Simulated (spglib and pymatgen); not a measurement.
```yaml
crystal:
  lattice:
    - [7.83408, 0.00000, 0.00000]
    - [-3.91704, 6.78451, 0.00000]
    - [0.00000, 0.00000, 5.41990]
  atoms:
    - { symbol: Ti, position: [0.33333, 0.66667, 0.00000] }
    - { symbol: Ti, position: [0.66667, 0.33333, 0.00000] }
    - { symbol: Ti, position: [0.66667, 0.33333, 0.50000] }
    - { symbol: Ti, position: [0.33333, 0.66667, 0.50000] }
    - { symbol: Ti, position: [0.28045, 0.00000, 0.25000] }
    - { symbol: Ti, position: [0.71955, 0.00000, 0.75000] }
    - { symbol: Ti, position: [0.28045, 0.28045, 0.75000] }
    - { symbol: Ti, position: [0.71955, 0.71955, 0.25000] }
    - { symbol: Ti, position: [0.00000, 0.28045, 0.25000] }
    - { symbol: Ti, position: [0.00000, 0.71955, 0.75000] }
    - { symbol: Ga, position: [0.00000, 0.00000, 0.00000] }
    - { symbol: Ga, position: [0.00000, 0.00000, 0.50000] }
    - { symbol: Ga, position: [0.61969, 0.00000, 0.25000] }
    - { symbol: Ga, position: [0.38031, 0.00000, 0.75000] }
    - { symbol: Ga, position: [0.61969, 0.61969, 0.75000] }
    - { symbol: Ga, position: [0.38031, 0.38031, 0.25000] }
    - { symbol: Ga, position: [0.00000, 0.61969, 0.25000] }
    - { symbol: Ga, position: [0.00000, 0.38031, 0.75000] }
```

Write the same structure as an XYZ file.


```xyz
18
Lattice="7.8341 0.0000 0.0000 -3.9170 6.7845 0.0000 0.0000 0.0000 5.4199" Properties=species:S:1:pos:R:3 pbc="T T T"
Ti     0.0000     4.5230     0.0000
Ti     3.9170     2.2615     0.0000
Ti     3.9170     2.2615     2.7100
Ti     0.0000     4.5230     2.7100
Ti     2.1971     0.0000     1.3550
Ti     5.6370     0.0000     4.0649
Ti     1.0985     1.9027     4.0649
Ti     2.8185     4.8818     1.3550
Ti    -1.0985     1.9027     1.3550
Ti    -2.8185     4.8818     4.0649
Ga     0.0000     0.0000     0.0000
Ga     0.0000     0.0000     2.7100
Ga     4.8547     0.0000     1.3550
Ga     2.9794     0.0000     4.0649
Ga     2.4274     4.2043     4.0649
Ga     1.4897     2.5802     1.3550
Ga    -2.4274     4.2043     1.3550
Ga    -1.4897     2.5802     4.0649
```

The structure is the DFT-relaxed one (GGA, GGA+U or r2SCAN) of Materials Project entry mp-30675. Worked out with spglib and pymatgen to 0.01 Å.
